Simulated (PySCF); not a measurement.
A run for PySCF: R-MP2/6-31G* on CH6AsBr (a complex), monomers drawn apart or pushed together.

```python
from pyscf import gto, scf, dft, mp
from pyscf.data.elements import chemcore

mol = gto.M(
    atom='''
    As   -0.16200513    0.17629576   -0.31535778
    H    -1.20082346   -0.91808891   -0.51505773
    H     0.96449427   -0.83068732   -0.13223707
    H     0.09795560    0.29750990   -1.81486621
    C    -0.85598249    1.11203850    3.11060709
    Br   -0.69567155   -0.82867530    2.89975629
    H    -0.69085894    1.55489230    2.13444106
    H    -0.10147415    1.42658555    3.82295536
    H    -1.85503248    1.31923160    3.47754352
    ''',
    basis='6-31g*',
    cart=True,
    charge=0, spin=0, verbose=3, max_memory=1800)
mf = scf.RHF(mol)
mf.conv_tol = 1e-8
mf.max_cycle = 100
mf.kernel()
if not mf.converged:
    mf = mf.newton().run(mf.mo_coeff, mf.mo_occ)
pt = mp.MP2(mf, frozen=chemcore(mol)).run()
```

It printed:

```
converged SCF energy = -4847.342347309
E(RMP2) = -4848.0055978332  E_corr = -0.663250524198508
E(SCS-RMP2) = -4847.96967589322  E_corr = -0.627328584218628
```

Self-consistency was reached.

Cost: roughly 8 core-seconds.
